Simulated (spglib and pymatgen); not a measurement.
## RbY(TeO$_{3}$)$_{2}$ in Pnma

Space group Pnma (No. 62); a = 14.004 Å, b = 6.145 Å, c = 8.814 Å, α = 90.00°, β = 90.00°, γ = 90.00°

| atom | site | symmetry | x | y | z |
|---|---|---|---|---|---|
| Rb | 4c | .m. | 0.1344 | 0.2500 | 0.4940 |
| Y | 4c | .m. | 0.0924 | 0.7500 | 0.2116 |
| Te | 4c | .m. | 0.1954 | 0.2500 | 0.9955 |
| Te | 4c | .m. | 0.4237 | 0.2500 | 0.2835 |
| O | 8d | 1 | 0.1981 | 0.0127 | 0.1319 |
| O | 4c | .m. | 0.1733 | 0.7500 | 0.4415 |
| O | 8d | 1 | 0.4917 | 0.0127 | 0.2000 |
| O | 4c | .m. | 0.4768 | 0.2500 | 0.4798 |

### Question
Generate every atomic position in the conventional cell.

### Answer
40 atoms, in fractional coordinates:

```
atom       x       y       z
----  ------  ------  ------
Rb    0.1344  0.2500  0.4940
Rb    0.3656  0.7500  0.9940
Rb    0.6344  0.2500  0.0060
Rb    0.8656  0.7500  0.5060
Y     0.0924  0.7500  0.2116
Y     0.4076  0.2500  0.7116
Y     0.5924  0.7500  0.2884
Y     0.9076  0.2500  0.7884
Te    0.1954  0.2500  0.9955
Te    0.3046  0.7500  0.4955
Te    0.6954  0.2500  0.5045
Te    0.8046  0.7500  0.0045
Te    0.0763  0.7500  0.7835
Te    0.4237  0.2500  0.2835
Te    0.5763  0.7500  0.7165
Te    0.9237  0.2500  0.2165
O     0.1981  0.0127  0.1319
O     0.1981  0.4873  0.1319
O     0.3019  0.5127  0.6319
O     0.3019  0.9873  0.6319
O     0.6981  0.0127  0.3681
O     0.6981  0.4873  0.3681
O     0.8019  0.5127  0.8681
O     0.8019  0.9873  0.8681
O     0.1733  0.7500  0.4415
O     0.3267  0.2500  0.9415
O     0.6733  0.7500  0.0585
O     0.8267  0.2500  0.5585
O     0.0083  0.5127  0.7000
O     0.0083  0.9873  0.7000
O     0.4917  0.0127  0.2000
O     0.4917  0.4873  0.2000
O     0.5083  0.5127  0.8000
O     0.5083  0.9873  0.8000
O     0.9917  0.0127  0.3000
O     0.9917  0.4873  0.3000
O     0.0232  0.7500  0.9798
O     0.4768  0.2500  0.4798
O     0.5232  0.7500  0.5202
O     0.9768  0.2500  0.0202
```

Structure: Materials Project mp-1194706, relaxed with DFT. By spglib and pymatgen, symprec 0.01 Å.
